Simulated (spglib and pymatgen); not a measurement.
## Cd2Sb2O7 structure problem

Here is the system:

```yaml
crystal:
  lattice:
    - [-3.62540, 5.11655, 3.69909]
    - [3.62540, -5.11655, 3.69909]
    - [3.62540, 5.11655, -3.69909]
  atoms:
    - { symbol: Cd, position: [0.00000, 0.50000, 0.00000] }
    - { symbol: Cd, position: [0.00000, 0.00000, 0.50000] }
    - { symbol: Cd, position: [0.00000, 0.00000, 0.00000] }
    - { symbol: Cd, position: [0.50000, 0.00000, 0.50000] }
    - { symbol: Sb, position: [0.50000, 0.00000, 0.00000] }
    - { symbol: Sb, position: [0.50000, 0.50000, 0.50000] }
    - { symbol: Sb, position: [0.50000, 0.50000, 0.00000] }
    - { symbol: Sb, position: [0.00000, 0.50000, 0.50000] }
    - { symbol: O, position: [0.55442, 0.23006, 0.91114] }
    - { symbol: O, position: [0.44558, 0.76994, 0.08886] }
    - { symbol: O, position: [0.81892, 0.64328, 0.58886] }
    - { symbol: O, position: [0.18108, 0.35672, 0.41114] }
    - { symbol: O, position: [0.44558, 0.35672, 0.67564] }
    - { symbol: O, position: [0.55442, 0.64328, 0.32436] }
    - { symbol: O, position: [0.18108, 0.76994, 0.82436] }
    - { symbol: O, position: [0.81892, 0.23006, 0.17564] }
    - { symbol: O, position: [0.40319, 0.15319, 0.25000] }
    - { symbol: O, position: [0.59681, 0.84681, 0.75000] }
    - { symbol: O, position: [0.83275, 0.73591, 0.09684] }
    - { symbol: O, position: [0.16725, 0.26409, 0.90316] }
    - { symbol: O, position: [0.13907, 0.73591, 0.40316] }
    - { symbol: O, position: [0.86093, 0.26409, 0.59684] }
```

Determine the space group and list the independent atoms.

Orthorhombic, point group mmm, Pearson symbol oI44; the primitive cell holds 22 atoms. Sites, in one of the equivalent choices of origin:

Space group Imma (No. 74); a = 7.2508 Å, b = 10.2331 Å, c = 7.3982 Å, α = β = γ = 90.00°

| atom | site | symmetry | x | y | z |
|---|---|---|---|---|---|
| Cd | 4d | .2/m. | 0.2500 | 0.2500 | 0.7500 |
| Cd | 4a | 2/m.. | 0.0000 | 0.0000 | 0.0000 |
| Sb | 4c | .2/m. | 0.2500 | 0.2500 | 0.2500 |
| Sb | 4b | 2/m.. | 0.0000 | 0.0000 | 0.5000 |
| O | 16j | 1 | 0.2934 | 0.1177 | 0.0633 |
| O | 4e | mm2 | 0.0000 | 0.2500 | 0.1532 |
| O | 8h | m.. | 0.0000 | 0.0968 | 0.7359 |

Coordinates from mp-16281 of the Materials Project (computed, not measured). By spglib and pymatgen, symprec 0.01 Å.
